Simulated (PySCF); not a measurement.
Gas-phase reaction: O + 2 GeHCl3 → GeCl3 + GeH2Cl2 + ClO

Method: PySCF energies plus ideal-gas RRHO corrections (1 bar). † marks an energy on the PBE0/def2-TZVP geometry and frequencies; other levels use their own. 6-31G* has spherical d functions here. Open shells (unrestricted): O (multiplicity 3), GeCl3 (multiplicity 2), ClO (multiplicity 2); the rest are closed-shell singlets. Spin-orbit splitting is ignored; it lowers the true energy and changes the entropy of O, ClO. B3LYP is the form with VWN-RPA correlation. Ge: all electrons, no relativistic terms. GeCl3: computed as isolated molecules; such fragments, hydroxides, amides, oligomers or adducts are transient or little studied in the gas.

PBE/def2-SVP gives ΔH°(298 K) = 63 kJ.

### Question
What do B3LYP/6-31G*, ωB97M-V/def2-TZVP†, PBE/def2-TZVP† give?

### Answer
B3LYP/6-31G*: 93 kJ; ωB97M-V/def2-TZVP†: 117 kJ; PBE/def2-TZVP†: 38 kJ. For scale, ΔH°(298 K) is 63 kJ at this level, 117 kJ at ωB97M-V/def2-TZVP†, and runs from -249 to 133 kJ over the 14 levels computed († marks an energy on the PBE0/def2-TZVP geometry).
